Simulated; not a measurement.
# Lattice and modes of Sn(1−x)Ge(x)Te (rocksalt type start), part 2 of 2

Aim: how do volume and zone-centre modes change with x in Sn(1−x)Ge(x)Te (rocksalt type start)?

DFT LDA, scalar-relativistic, plane waves, PAW; PAW set soft_1.

So far, highest mode at the zone centre of this cell (no LO-TO term) (cm⁻¹): step 4 (zone-centre modes of the member: x = 0) 86.0; step 7 (SnGeTe2, x 0.5) 118.

### 8. First relaxation: x = 0.75

The cell for x = 0.75 and its atoms are relaxed from a typed start.

System of this step: SnGe3Te4. It takes space group Pm-3m (No. 221, cubic). The conventional cell has a = 6.080 Å, b = 6.080 Å, c = 6.080 Å, α = 90.00°, β = 90.00°, γ = 90.00°. Nearest to Ge lie 6 Te at 3.04 Å. Nearest to Sn lie 6 Te at 3.04 Å. Nearest to Te lie 2 Sn at 3.04 Å and 4 Ge at 3.04 Å. Nearest to Te lie 6 Ge at 3.04 Å. Farther neighbours and most contacts between anions are not listed.

File input.yaml:

```yaml
crystal:
  lattice:
    - [6.08, 0.0, 0.0]
    - [0.0, 6.08, 0.0]
    - [0.0, 0.0, 6.08]
  atoms:
    - { symbol: Ge, position: [0.0, 0.0, 0.0] }
    - { symbol: Ge, position: [0.5, 0.5, 0.0] }
    - { symbol: Ge, position: [0.5, 0.0, 0.5] }
    - { symbol: Sn, position: [0.0, 0.5, 0.5] }
    - { symbol: Te, position: [0.5, 0.5, 0.5] }
    - { symbol: Te, position: [0.0, 0.0, 0.5] }
    - { symbol: Te, position: [0.0, 0.5, 0.0] }
    - { symbol: Te, position: [0.5, 0.0, 0.0] }
kpoints:
  mp_grid: { grid: [6, 6, 6], shift: [0.5, 0.5, 0.5] }
hamiltonian:
  xc: lda
  pseudopotentials: { kind: paw, paw: { folder: soft_1 }, xc_functional: pbe }
scf:
  occupations: { method: gaussian, width: 0.02 }
output:
  forces: true
  stress: true
  eigenvalues: true
relax:
  adjacent_minimum: "off"
  f_tol: 0.004
  max_steps: 80
  cell: { stress_tol: 0.04 }
```

Launch:

```console
$ dft run input.yaml --threads 4 --pin off --max-ram 16384MiB --backend cpu --events-out ev --progress --plain --runs-dir out
```

Numbers of over 12 decimals in the logs are rounded to 6 here.

The program printed:

```text
[...]
Crystal: 8 atoms, lattice volume = 224.756 Å³
Basis set: ecut = 420 eV, 4385 PW (Γ)
Bands: 72, of which v1, the nominal top of the filled ones, is band 60 counted from 1 (59 counted from 0)
Symmetry: 48 space group operations
[...]
k-points: 10 of 216
[...]
cell:  # Å, volume = 211.8648 Å³
    - [5.961464, 0, 0]
    - [0, 5.961464, 0.0]
    - [0, 0.0, 5.961464]
  atoms:
    - { symbol: Ge, position: [0, 0, 0] }
    - { symbol: Ge, position: [0.5, 0.5, 0] }
    - { symbol: Ge, position: [0.5, 0, 0.5] }
    - { symbol: Sn, position: [0, 0.5, 0.5] }
    - { symbol: Te, position: [0.5, 0.5, 0.5] }
    - { symbol: Te, position: [0, 0, 0.5] }
    - { symbol: Te, position: [0, 0.5, 0] }
    - { symbol: Te, position: [0.5, 0, 0] }
[key lines of the parts left out:]
SCF converged after 6 iterations
Free energy (F): -45836.700237 eV
Fermi energy:    10.138273 eV
P = ⅓ Tr σ = -0.0190 GPa (-0.190 kbar)
```

It took 16 s on 4 threads of Arm Neoverse V1, shared host; peak memory 0.71 GiB; 62 s of CPU time.

Step by step:

```csv
step,energy less that of the first step (eV),largest force component (eV/Å),pressure (GPa),volume (Å³)
1,0.0000,0.0000,-2.97,224.76
2,-0.0689,0.0000,2.50,203.51
3,-0.1286,0.0000,-0.24,212.70
4,-0.1294,0.0000,-0.02,211.86
5*,-0.1267,0.0000,-0.02,211.86
```

Relaxation steps marked * repeat the geometry before them on a plane-wave basis chosen anew for their cell, so energy and pressure can jump there.

Forces are held to the 48 operations that the run works with; a distortion that breaks them can't arise in this run.

```csv
"conventional cell, symmetrised",before,after,change
a (Å),6.080,5.961,-1.9 %
b (Å),6.080,5.961,-1.9 %
c (Å),6.080,5.961,-1.9 %
volume (Å³/atom),28.09,26.48,-5.7 %
```

The relaxation ends at 26.48 Å³/atom.

### 9. A member of the series: x = 0.75

The relaxation for x = 0.75 is finished with tight tolerances.

input.yaml, the sections that differ from step 8:

```yaml
crystal:
  lattice:
    - [5.9614639976, 0.0, 0.0]
    - [0.0, 5.9614639976, 0.0]
    - [0.0, 0.0, 5.9614639976]
  atoms:
    - { symbol: Ge, position: [0.0, 0.0, 0.0] }
    - { symbol: Ge, position: [0.5, 0.5, 0.0] }
    - { symbol: Ge, position: [0.5, 0.0, 0.5] }
    - { symbol: Sn, position: [0.0, 0.5, 0.5] }
    - { symbol: Te, position: [0.5, 0.5, 0.5] }
    - { symbol: Te, position: [0.0, 0.0, 0.5] }
    - { symbol: Te, position: [0.0, 0.5, 0.0] }
    - { symbol: Te, position: [0.5, 0.0, 0.0] }
scf:
  occupations: { method: fixed }
relax:
  adjacent_minimum: "off"
  f_tol: 0.001
  max_steps: 60
  cell: { stress_tol: 0.01 }
# kpoints, hamiltonian, output: as in step 8
```

The program printed:

```text
[...]
Crystal: 8 atoms, lattice volume = 211.865 Å³
Basis set: ecut = 420 eV, 4139 PW (Γ)
Bands: 72, of which v1, the nominal top of the filled ones, is band 60 counted from 1 (59 counted from 0)
Symmetry: 48 space group operations
[...]
k-points: 10 of 216
[...]
cell:  # Å, volume = 211.7944 Å³
    - [5.960803, 0, 0.0]
    - [0, 5.960803, 0]
    - [0.0, 0, 5.960803]
  atoms:
    - { symbol: Ge, position: [0, 0, 0] }
    - { symbol: Ge, position: [0.5, 0.5, 0] }
    - { symbol: Ge, position: [0.5, 0, 0.5] }
    - { symbol: Sn, position: [0, 0.5, 0.5] }
    - { symbol: Te, position: [0.5, 0.5, 0.5] }
    - { symbol: Te, position: [0, 0, 0.5] }
    - { symbol: Te, position: [0, 0.5, 0] }
    - { symbol: Te, position: [0.5, 0, 0] }
[key lines of the parts left out:]
SCF converged after 5 iterations
Free energy (F): -45836.700257 eV
Fermi energy:    9.981154 eV
P = ⅓ Tr σ = -0.0000 GPa (-0.000 kbar)
```

It took 12 s on 4 threads; peak memory 0.69 GiB; 45 s of CPU time.

Little changed from the start: no atom moved by 0.005 Å and no cell edge by 0.1 %.

The forces vanish by symmetry.

### 10. Zone-centre modes of the member: x = 0.75

The zone-centre modes follow for x = 0.75. This cell is a multiple of the primitive cell of the parent lattice, whose zone-edge modes fold onto its centre.

input.yaml, the sections that differ from step 9:

```yaml
crystal:
  lattice:
    - [5.9608034374, 0.0, 0.0]
    - [0.0, 5.9608034374, 0.0]
    - [0.0, 0.0, 5.9608034374]
  atoms:
    - { symbol: Ge, position: [0.0, 0.0, 0.0] }
    - { symbol: Ge, position: [0.5, 0.5, 0.0] }
    - { symbol: Ge, position: [0.5, 0.0, 0.5] }
    - { symbol: Sn, position: [0.0, 0.5, 0.5] }
    - { symbol: Te, position: [0.5, 0.5, 0.5] }
    - { symbol: Te, position: [0.0, 0.0, 0.5] }
    - { symbol: Te, position: [0.0, 0.5, 0.0] }
    - { symbol: Te, position: [0.5, 0.0, 0.0] }
output:
  eigenvalues: true
phonons:
  method: dfpt
# kpoints, hamiltonian, scf: as in step 9
# relax: removed
```

The program printed:

```text
[...]
Crystal: 8 atoms, lattice volume = 211.794 Å³
Basis set: ecut = 420 eV, 4139 PW (Γ), exchange–correlation on 80×80×80 points (8 copies of the dense FFT grid, shifted against one another)
Bands: 72, of which v1, the nominal top of the filled ones, is band 60 counted from 1 (59 counted from 0)
Symmetry: 48 space group operations
k-points: 27 of 216 (irreducible under 8 space group operations)
[...]
k-point 1: bands = [... 56 lower, 7.4402, 7.7048, 7.8037, 9.2845, 11.3763, 12.6968, 13.0864, 13.2689, ... 8 higher]
  k-point 2: bands = [... 56 lower, 7.2908, 8.7798, 8.7844, 9.0973, 11.1705, 11.3432, 11.6125, 13.0941, ... 8 higher]
  k-point 26: bands = [... 56 lower, 8.8276, 8.8276, 9.1929, 9.9812, 10.3397, 10.3397, 10.5662, 10.5747, ... 8 higher]
[...]
ASR residual: 1.145e-4 → 0.000e0 eV/Å²; symmetrization residual: 4.827e-5 eV/Å²
[...]
[key lines of the parts left out:]
SCF converged after 10 iterations
Free energy (F): -45836.700259 eV
Fermi energy:    9.981154 eV
```

Run time: 98 s. Hardware: 4 threads; peak memory 1.6 GiB.

Without the LO-TO term. Patterns of degenerate modes are one choice out of their space. The modes at Γ (shares of kinetic energy by element, %) (negative means imaginary):

```csv
mode,frequency (cm⁻¹),Ge %,Sn %,Te %
1,-78.5,62,2,36
2,-78.5,62,2,36
3,-78.5,62,2,36
4,-24.8,91,4,5
5,-24.8,91,4,5
6,-24.8,91,4,5
7,0.0,26,14,60
8,0.0,26,14,60
9,0.0,26,14,60
10,23.9,95,0,5
11,23.9,95,0,5
12,23.9,95,0,5
13,42.9,18,47,35
14,42.9,18,47,35
15,42.9,18,47,35
16,67.1,5,0,95
17,67.1,5,0,95
18,67.1,5,0,95
19,72.9,3,1,96
20,72.9,3,1,96
21,72.9,3,1,96
22,130.1,1,32,67
23,130.1,1,32,67
24,130.1,1,32,67
```

Displacements in mode 2 (-78.5 cm⁻¹), the largest set to 1:
```
Ge1  0.02  0.06  0.93
Ge2  0.02  0.06  0.93
Ge3  0.02  0.06  1.00
Sn4  0.00  0.01  0.20
Te5 -0.01 -0.04 -0.56
Te6 -0.01 -0.01 -0.56
Te7 -0.01 -0.04 -0.21
Te8 -0.01 -0.03 -0.49
```

Displacements in mode 23 (130.1 cm⁻¹), the largest set to 1:
```
Ge1  0.10  0.00  0.00
Ge2  0.06  0.00  0.00
Ge3  0.06  0.00  0.00
Sn4 -0.74  0.00  0.00
Te5  1.00  0.00  0.00
Te6 -0.17  0.00  0.00
Te7 -0.17  0.00  0.00
Te8 -0.09  0.00  0.00
```

Without the field, and with the three translations set apart, the lowest mode of the cell is imaginary, 78.5i cm⁻¹, so the energy falls along it, and the highest lies at 130.1 cm⁻¹.

For the highest mode at the zone centre of this cell (no LO-TO term), step 4 gave 86.0 cm⁻¹; this run, with SnGe3Te4 and x 0.75, gives 130 cm⁻¹ (+51 %).

### 11. The series together

The members are set side by side, also those not shown above.

One ordering for each x; imaginary frequencies occur in the series. Cells along the composition range:

```csv
x,space group,volume (Å³/atom),first cell vector (Å),third cell vector (Å)
0,Fm-3m,30.29,6.234,6.234
0.25,Pm-3m,29.06,6.149,6.149
0.5,P4/mmm,27.79,6.059,6.057
0.75,Pm-3m,26.47,5.961,5.961
```

Levels at the zone centre of the cell, translations apart; modes folded in from the zone edge are among them, so a column need not follow one mode; imaginary frequencies occur in the series. Zone-centre values along the composition range:

```csv
x,lowest level (cm⁻¹),highest level (cm⁻¹)
0,33.2,85.96
0.25,-78.96,101.9
0.5,-80.71,118.2
0.75,-78.53,130.1
```

### 12. Summary of results

* members: 4
* highest level (no LO-TO term), x = 0: 85.96 cm⁻¹
* highest level (no LO-TO term), x = 0.75: 130.1 cm⁻¹

**Reading.** The volume goes from 30.29 Å³/atom at x = 0 to 26.47 at x = 0.75. An end member is missing, so no mixing energy is given. A cell of 8 atoms repeats one ordering, while a real alloy is disordered, so its lines broaden and gaps and mixing energies differ. A mode is imaginary at x = 0.25, 0.5 and 0.75, where the cell is not a minimum. These are harmonic frequencies at zero temperature: anharmonic shifts, linewidths and thermal expansion are left out. Spin-orbit coupling is left out, which can matter for the heavy elements here. The PAW files were made for PBE; the program adapts parts of them to the functional of the run, but their partial waves stay those of PBE, an approximation that was not tested in this session. The k mesh is shifted off Γ, so the gap on the mesh misses a band edge that lies there.

[Logs are printed without paths, hosts, clocks, repeated set-up lines and the standing remarks that a program may print on its own settings, such as how far it seeks lower states.]

[Hosts, paths, dates, database ids (printed as entryN), source tags and the programs' standing remarks are cut or masked in the printed files.]
